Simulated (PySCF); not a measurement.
PySCF input file for Mg(SeH)(OSiH3) (H4MgOSeSi), SMILES [SiH3][O][Mg][SeH], TDDFT-PBE/def2-SVPD. Geometry: B3LYP-D3(BJ)/def2-SVP. The structure was generated by enumeration; whether it is a known compound was not checked. The values are those of a single conformer.

```python
import numpy as np
from pyscf import gto, scf, dft, tdscf

mol = gto.M(
    atom='''
    Mg    0.08872314   -0.08052457   -0.08075155
    Se   -1.42144196    1.36521114    1.14619027
    H    -1.24211170    0.52311437    2.34922028
    O     1.20599001   -1.14107628   -1.00572483
    Si    2.22630440   -2.11083603   -1.85104508
    H     1.47324932   -3.01686301   -2.77491477
    H     3.03961348   -2.97145511   -0.93474465
    H     3.17741607   -1.30536577   -2.68058162
    ''',
    basis='def2-SVPD',
    charge=0,
    spin=0,
    max_memory=1600,
    verbose=4,
)
mf = dft.RKS(mol, xc='pbe').density_fit(auxbasis='def2-universal-jkfit')
mf.grids.level = 3
mf.conv_tol = 1e-9
mf.max_cycle = 100
mf.kernel()
mf.grids = dft.Grids(mol).set(level=1).build(with_non0tab=True)  # coarser grid for the response kernel
td = tdscf.TDDFT(mf)
td.singlet = True
td.nstates = 10
td.conv_tol = 1e-4
td.positive_eig_threshold = 1e-6
td.kernel(x0=td.get_init_guess(mf, 15))
td.analyze()
tt = tdscf.TDA(mf)
tt.singlet = False
tt.nstates = 4
tt.conv_tol = 1e-4
tt.positive_eig_threshold = 1e-6
tt.kernel(x0=tt.get_init_guess(mf, 9))
tt.analyze(verbose=3)
```

It prints:

```
PySCF version 2.14.0

[INPUT] verbose = 4
[INPUT] num. atoms = 8
[INPUT] num. electrons = 72
[INPUT] charge = 0
[INPUT] spin (= nelec alpha-beta = 2S) = 0
[INPUT] symmetry False subgroup None
[INPUT] Mole.unit = angstrom
[INPUT] Symbol           X                Y                Z      unit          X                Y                Z       unit  Magmom
[INPUT]  1 Mg     0.088723140000  -0.080524570000  -0.080751550000 AA    0.167662435511  -0.152169383598  -0.152598313634 Bohr   0.0
[INPUT]  2 Se    -1.421441960000   1.365211140000   1.146190270000 AA   -2.686136006365   2.579875156805   2.165985696941 Bohr   0.0
[INPUT]  3 H     -1.242111700000   0.523114370000   2.349220280000 AA   -2.347250929118   0.988542891124   4.439382935474 Bohr   0.0
[INPUT]  4 O      1.205990010000  -1.141076280000  -1.005724830000 AA    2.278990827861  -2.156321656438  -1.900544485375 Bohr   0.0
[INPUT]  5 Si     2.226304400000  -2.110836030000  -1.851045080000 AA    4.207105585914  -3.988901990564  -3.497968245424 Bohr   0.0
[INPUT]  6 H      1.473249320000  -3.016863010000  -2.774914770000 AA    2.784037728002  -5.701044844231  -5.243828934310 Bohr   0.0
[INPUT]  7 H      3.039613480000  -2.971455110000  -0.934744650000 AA    5.744037001736  -5.615236349339  -1.766411384902 Bohr   0.0
[INPUT]  8 H      3.177416070000  -1.305365770000  -2.680581620000 AA    6.004446156092  -2.466783797682  -5.065565116343 Bohr   0.0

nuclear repulsion = 306.311611178385
number of shells = 59
number of NR pGTOs = 237
number of NR cGTOs = 141
basis = def2-SVPD
ecp = {}


******** <class 'pyscf.df.df_jk.DFRKS'> ********
method = DFRKS
initial guess = minao
damping factor = 0
level_shift factor = 0
DIIS = <class 'pyscf.scf.diis.CDIIS'>
diis_start_cycle = 1
diis_space = 8
diis_damp = 0
SCF conv_tol = 1e-09
SCF conv_tol_grad = None
SCF max_cycles = 100
direct_scf = False
XC library pyscf.dft.libxc version 7.1.2
    S. Lehtola, C. Steigemann, M. J. T. Oliveira, and M. A. L. Marques,  SoftwareX 7, 1–5 (2018)
XC functionals = pbe
    J. P. Perdew, K. Burke, and M. Ernzerhof,  Phys. Rev. Lett. 77, 3865 (1996)
    J. P. Perdew, K. Burke, and M. Ernzerhof,  Phys. Rev. Lett. 78, 1396 (1997)
    J. P. Perdew, K. Burke, and M. Ernzerhof,  Phys. Rev. Lett. 77, 3865 (1996)
    J. P. Perdew, K. Burke, and M. Ernzerhof,  Phys. Rev. Lett. 78, 1396 (1997)
radial grids:
    Treutler-Ahlrichs [JCP 102, 346 (1995); DOI:10.1063/1.469408] (M4) radial grids

becke partition: Becke, JCP 88, 2547 (1988); DOI:10.1063/1.454033
pruning grids: <function nwchem_prune>
grids dens level: 3
symmetrized grids: False
atomic radii adjust function: <function treutler_atomic_radii_adjust>
small_rho_cutoff = 0
Set gradient conv threshold to 3.16228e-05
Initial guess from minao.
tot grids = 111504
init E= -2966.75873103976
  HOMO = -0.271577287107072  LUMO = -0.10702669212237  gap/eV = 4.47765
cycle= 1 E= -2967.43535305594  delta_E= -0.677  |g|=    1  |ddm|= 3.85
  HOMO = -0.0694966540916959  LUMO = -0.0513326278709183  gap/eV = 0.49427
cycle= 2 E= -2964.87090613024  delta_E= 2.56  |g|= 3.15  |ddm|= 3.38
  HOMO = -0.172718351246446  LUMO = -0.0853287654816688  gap/eV = 2.37799
cycle= 3 E= -2967.61603421921  delta_E= -2.75  |g|= 0.273  |ddm|=  2.9
  HOMO = -0.232652049341261  LUMO = -0.0843261729681091  gap/eV = 4.03615
cycle= 4 E= -2967.62325795792  delta_E= -0.00722  |g|= 0.282  |ddm|= 1.23
  HOMO = -0.222519378988452  LUMO = -0.0850095301033948  gap/eV = 3.74183
cycle= 5 E= -2967.65019621442  delta_E= -0.0269  |g|= 0.0555  |ddm|= 0.535
  HOMO = -0.219347293864124  LUMO = -0.0845662390404485  gap/eV = 3.66758
cycle= 6 E= -2967.65077596772  delta_E= -0.00058  |g|= 0.0105  |ddm|= 0.0801
  HOMO = -0.218599182729324  LUMO = -0.0845034995059057  gap/eV = 3.64893
cycle= 7 E= -2967.65079907098  delta_E= -2.31e-05  |g|= 0.00468  |ddm|= 0.0204
  HOMO = -0.218554828474197  LUMO = -0.0845173360998293  gap/eV = 3.64735
cycle= 8 E= -2967.65080739466  delta_E= -8.32e-06  |g|= 0.000837  |ddm|= 0.00743
  HOMO = -0.21858103056733  LUMO = -0.0844892837086411  gap/eV = 3.64882
cycle= 9 E= -2967.6508075774  delta_E= -1.83e-07  |g|= 0.000375  |ddm|= 0.00163
  HOMO = -0.21858457548743  LUMO = -0.084499564259088  gap/eV = 3.64864
cycle= 10 E= -2967.65080761241  delta_E= -3.5e-08  |g|= 4.88e-05  |ddm|= 0.00046
  HOMO = -0.218582582961345  LUMO = -0.0844993355274157  gap/eV = 3.64859
cycle= 11 E= -2967.6508076131  delta_E= -6.93e-10  |g|= 1.23e-05  |ddm|= 0.000105
  HOMO = -0.218580041945518  LUMO = -0.084499793659615  gap/eV = 3.64851
Extra cycle  E= -2967.65080761303  delta_E= 7.59e-11  |g|= 1.74e-05  |ddm|= 6.07e-05
converged SCF energy = -2967.65080761303
tot grids = 35048
Overwritten attributes  positive_eig_threshold  of <class 'pyscf.tdscf.rks.CasidaTDDFT'>


******** <class 'pyscf.tdscf.rks.CasidaTDDFT'> for <class 'pyscf.df.df_jk.DFRKS'> ********
nstates = 10 singlet
deg_eia_thresh = 1.000e-03
wfnsym = None
conv_tol = 0.0001
eigh lindep = 1e-12
eigh level_shift = 0
eigh max_cycle = 100


Excitation energies (eV)
[3.73414913 4.45699177 4.46055729 4.81367826 5.17493895 5.32831901
 5.55818923 5.61526411 5.75233514 5.99255229]

** Singlet excitation energies and oscillator strengths **
Excited State   1:      3.73415 eV    332.03 nm  f=0.0327
      36 -> 37        0.70635
Excited State   2:      4.45699 eV    278.18 nm  f=0.0090
      34 -> 37       -0.70635
Excited State   3:      4.46056 eV    277.96 nm  f=0.0133
      35 -> 37       -0.70600
Excited State   4:      4.81368 eV    257.57 nm  f=0.0002
      36 -> 38        0.69883
      36 -> 40       -0.10062
Excited State   5:      5.17494 eV    239.59 nm  f=0.0373
      33 -> 37       -0.51866
      36 -> 39       -0.47893
Excited State   6:      5.32832 eV    232.69 nm  f=0.0156
      36 -> 40       -0.69677
Excited State   7:      5.55819 eV    223.07 nm  f=0.0003
      35 -> 38        0.70628
Excited State   8:      5.61526 eV    220.80 nm  f=0.0003
      33 -> 37       -0.10982
      34 -> 38        0.66275
      35 -> 39       -0.13062
      36 -> 39        0.15445
Excited State   9:      5.75234 eV    215.54 nm  f=0.3766
      33 -> 37        0.42583
      33 -> 38       -0.18834
      34 -> 38        0.18033
      36 -> 39       -0.45962
Excited State  10:      5.99255 eV    206.90 nm  f=0.0002
      34 -> 39       -0.70274

** Transition electric dipole moments (AU) **
state          X           Y           Z        Dip. S.      Osc.
  1         0.4620      0.3395      0.1688      0.3571      0.0327
  2        -0.0269      0.1593     -0.2369      0.0823      0.0090
  3        -0.2699     -0.1964     -0.0999      0.1214      0.0133
  4        -0.0338     -0.0266     -0.0102      0.0020      0.0002
  5         0.3440     -0.3566     -0.2213      0.2945      0.0373
  6         0.2680      0.1955      0.0971      0.1195      0.0156
  7         0.0225      0.0366     -0.0128      0.0020      0.0003
  8        -0.0142     -0.0183     -0.0411      0.0022      0.0003
  9        -1.0165      0.9361      0.8733      2.6723      0.3766
 10        -0.0048     -0.0250      0.0263      0.0013      0.0002

** Transition velocity dipole moments (imaginary part, AU) **
state          X           Y           Z        Dip. S.      Osc.
  1         0.0625      0.0460      0.0228      0.0065      0.0318
  2        -0.0043      0.0257     -0.0384      0.0022      0.0088
  3        -0.0439     -0.0320     -0.0163      0.0032      0.0131
  4        -0.0077     -0.0060     -0.0024      0.0001      0.0004
  5         0.0685     -0.0708     -0.0445      0.0117      0.0410
  6         0.0555      0.0405      0.0201      0.0051      0.0175
  7         0.0039      0.0072     -0.0032      0.0001      0.0003
  8        -0.0040     -0.0029     -0.0092      0.0001      0.0003
  9        -0.2170      0.2000      0.1857      0.1216      0.3835
 10        -0.0016     -0.0064      0.0061      0.0001      0.0002

** Transition magnetic dipole moments (imaginary part, AU) **
state          X           Y           Z
  1         0.0678     -0.2122      0.2414
  2         0.0427      0.0316      0.0165
  3        -0.0141      0.0626     -0.0844
  4        -0.1968      0.2186      0.1122
  5        -0.0660     -0.0469     -0.0254
  6         0.1838     -0.3157      0.1319
  7        -0.0758     -0.0010      0.0065
  8        -0.1318     -0.1365      0.0024
  9        -0.0310     -0.0324      0.0018
 10         0.0569      0.0011      0.1380
Overwritten attributes  positive_eig_threshold  of <class 'pyscf.tdscf.rks.TDA'>


******** <class 'pyscf.tdscf.rks.TDA'> for <class 'pyscf.df.df_jk.DFRKS'> ********
nstates = 4 triplet
deg_eia_thresh = 1.000e-03
wfnsym = None
conv_tol = 0.0001
eigh lindep = 1e-12
eigh level_shift = 0
eigh max_cycle = 100


Excitation energies (eV)
[3.49141457 4.32522522 4.32683859 4.60793628]

** Triplet excitation energies and oscillator strengths **
Excited State   1:      3.49141 eV    355.11 nm  f=0.0000
Excited State   2:      4.32523 eV    286.65 nm  f=0.0000
Excited State   3:      4.32684 eV    286.55 nm  f=0.0000
Excited State   4:      4.60794 eV    269.07 nm  f=0.0000
```

Self-consistency was reached.
